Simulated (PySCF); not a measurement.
Gas-phase reaction: 2 AlHCl2 + Al2H6 = 4 AlCl + 4 H2

Energies from PySCF, thermal terms from the rigid-rotor harmonic-oscillator model, ideal gas at 1 bar. † marks an energy on the PBE0/def2-TZVP geometry and frequencies; other levels use their own. MP2 freezes the core. All species are closed-shell singlets. AlHCl2, Al2H6: computed as isolated molecules; such fragments, hydroxides, amides, oligomers or adducts are transient or little studied in the gas. MP2 isn't extrapolated to the basis-set limit.

| level | ΔH°(298 K), kJ |
|---|---|
| HF/def2-TZVP† | ? |
| M06-2X/def2-TZVP† | ? |
| MP2/def2-TZVPP† | ? |
| PBE0/def2-QZVP† | ? |
| PBE0/def2-SVP† | 461 |
| PBE0/def2-TZVP | 419 |
| ωB97M-V/def2-TZVP† | 376 |
| ωB97X-V/def2-TZVP† | 462 |

Complete the blanks.


- HF/def2-TZVP†, ΔH°(298 K), kJ: 410
- M06-2X/def2-TZVP†, ΔH°(298 K), kJ: 347
- MP2/def2-TZVPP†, ΔH°(298 K), kJ: 424
- PBE0/def2-QZVP†, ΔH°(298 K), kJ: 423
